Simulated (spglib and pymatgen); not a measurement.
TmN: a form to analyse

Input:

```
TmN
1.0
    0.00000     2.39282     2.39282
    2.39282     0.00000     2.39282
    2.39282     2.39282     0.00000
Tm N
1 1
Cartesian
  2.39282   2.39282   2.39282
  0.00000   0.00000   0.00000
```

Q: Reduce this cell to its standard setting and name the space group.

A: Cubic, point group m-3m, Pearson symbol cF8, rock salt structure; the primitive cell holds 2 atoms. Sites, in one of the equivalent choices of origin:

Space group Fm-3m (No. 225); a = b = c = 4.786 Å, α = β = γ = 90.00°

```json
[
 {"atom": "Tm", "site": "4b", "symmetry": "m-3m", "x": "0.5000", "y": "0.5000", "z": "0.5000"},
 {"atom": "N", "site": "4a", "symmetry": "m-3m", "x": "0.0000", "y": "0.0000", "z": "0.0000"}
]
```

Coordinates from mp-1975 of the Materials Project (computed, not measured). Worked out with spglib and pymatgen to 0.01 Å.
